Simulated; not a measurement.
The cell below is in an arbitrary setting: basis, origin, orientation and order of atoms are not standard.

```
CELL_PARAMETERS angstrom
      0.00000     0.00000    -3.84520
     -3.01731     0.00000     0.00000
      0.00000     9.28983     0.00000
ATOMIC_POSITIONS crystal
  Ge 0.87409 0.97692 0.49711
  Ge 0.87409 0.47692 0.99711
  Ge 0.37409 0.47692 0.28570
  Ge 0.37409 0.97692 0.78570
  Ni 0.87409 0.47692 0.72849
  Ni 0.37409 0.97692 0.05432
  Ni 0.37409 0.47692 0.55432
  Ni 0.87409 0.97692 0.22849
```

Task: Determine the space group and list the independent atoms.

Result: Orthorhombic, point group mmm, Pearson symbol oS8; the primitive cell holds 4 atoms. Sites, in one of the equivalent choices of origin:

Space group Cmcm (No. 63); a = 3.017 Å, b = 9.290 Å, c = 3.845 Å, α = β = γ = 90.00°

```tsv
atom	site	symmetry	x	y	z
Ge	4c	m2m	0.0000	0.6443	0.2500
Ni	4c	m2m	0.0000	0.0871	0.7500
```

Cell and atoms are relaxed ones (PBE, not spin-polarised, no dispersion term). The cell is a decorated prototype, which may or may not be a known phase. (spglib and pymatgen; tolerance 0.01 Å.)
